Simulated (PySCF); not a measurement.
Gas-phase reaction: Ga2F6 + 3 H2 = 2 GaH3 + 3 F2

Method: PySCF energies plus ideal-gas RRHO corrections (1 bar). † marks an energy on the PBE0/def2-TZVP geometry and frequencies; other levels use their own. CCSD(T) freezes the core. 6-31G* has spherical d functions here. All species are closed-shell singlets. B3LYP is the form with VWN-RPA correlation. Ga: all electrons, no relativistic terms. Ga2F6, GaH3: computed as isolated molecules; such fragments, hydroxides, amides, oligomers or adducts are transient or little studied in the gas. CCSD(T) isn't extrapolated to the basis-set limit. The harmonic model lacks anharmonicity and excited electronic states, which grow with temperature; levels with a mode under 35 cm⁻¹ are left out. Soft modes under 120 cm⁻¹ make the harmonic entropy rough for Ga2F6.

ΔH° and ΔS° at 298 K: B3LYP/6-31G* 2151 kJ, 226 J/K; CCSD(T)/def2-SVP† 2236 kJ, 223 J/K; HF/6-31G* 2294 kJ, 233 J/K; M06-2X/def2-TZVP† 2361 kJ, 223 J/K; PBE/def2-TZVP† 2077 kJ, 223 J/K.

With the heat capacities included, give log10 K (1 bar) at 500, 600, 800, 1000, 1400 K from B3LYP/6-31G*, CCSD(T)/def2-SVP†, HF/6-31G*, M06-2X/def2-TZVP†, PBE/def2-TZVP†.


```tsv
T (K)	B3LYP/6-31G*	CCSD(T)/def2-SVP†	HF/6-31G*	M06-2X/def2-TZVP†	PBE/def2-TZVP†
500	-213.2	-222.3	-227.9	-235.3	-205.7
600	-176.0	-183.6	-188.1	-194.4	-169.7
800	-129.6	-135.3	-138.6	-143.5	-124.9
1000	-101.8	-106.5	-109.0	-113.0	-98.1
1400	-70.1	-73.5	-75.3	-78.2	-67.6
```
